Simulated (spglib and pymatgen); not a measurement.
```cif
data_Ni4Si8Sm4
_chemical_formula_sum 'Sm4 Si8 Ni4'
_space_group_name_H-M_alt 'Cmcm'
_space_group_IT_number 63
_space_group_name_Hall '-C 2c 2'
_cell_length_a 4.08829
_cell_length_b 16.34578
_cell_length_c 4.01016
_cell_angle_alpha 90.000
_cell_angle_beta 90.000
_cell_angle_gamma 90.000
loop_
_atom_site_label
_atom_site_type_symbol
_atom_site_symmetry_multiplicity
_atom_site_Wyckoff_symbol
_atom_site_fract_x
_atom_site_fract_y
_atom_site_fract_z
_atom_site_occupancy
Sm1 Sm 4 c 0.00000 0.39360 0.25000 1
Si1 Si 4 c 0.00000 0.04080 0.25000 1
Si2 Si 4 c 0.00000 0.25020 0.75000 1
Ni1 Ni 4 c 0.00000 0.18033 0.25000 1
```

Q: What layers does a cut along (100) meet, and what is the surface unit cell?

A: Surface mesh 4.010 Å × 16.346 Å, angle 90.0°, area 65.55 Å². The stacking repeats (up to a lateral shift) every 2.044 Å. Layers (atoms within 0.1 Å grouped), per mesh:

| layer | height (Å) | atoms | gap to next (Å) |
|---|---|---|---|
| 1 | 0.00 | Ni2 Si4 Sm2 | 2.04 |

The structure is the DFT-relaxed one (GGA, GGA+U or r2SCAN) of Materials Project entry mp-1025420. (spglib and pymatgen; tolerance 0.01 Å.)
